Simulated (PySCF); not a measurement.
A series of substituents X on one scaffold: formyl-X. All species are isolated molecules in the gas phase. One relaxed conformer stands for each flexible species; it need not be the lowest. Strings in code marks are SMILES.

All values below come from M06-2X/def2-TZVP // B3LYP-D3(BJ)/def2-TZVP (PySCF). All candidates: neutral, multiplicity 1. Delta-SCF ions had no search for a lower state. Excitations are Tamm–Dancoff values on a coarser integration grid. The basis has no diffuse functions, so Rydberg states are missing or too high.

```
Quantity                                 Result
--------------------------------------  -------
S1 excitation (TDA)                     4.10 eV
vertical ionisation energy (Delta-SCF)  9.87 eV
T1 excitation (TDA)                     3.60 eV
```

Name which member has these values.
(A) `O=CC1CC1` (O–C–C–C torsion 147°)
(B) `CC(C)C=O` (C–C–C–O torsion 119°)
(C) `O=[CH][GeH3]`
(D) `N#CCC=O`

B, `CC(C)C=O` (C–C–C–O torsion 119°). The others give `N#CCC=O`: 4.15 eV, 11.07 eV, 3.64 eV; `O=CC1CC1` (O–C–C–C torsion 147°): 4.29 eV, 9.90 eV, 3.80 eV; `O=[CH][GeH3]`: 3.13 eV, 9.52 eV, 2.57 eV
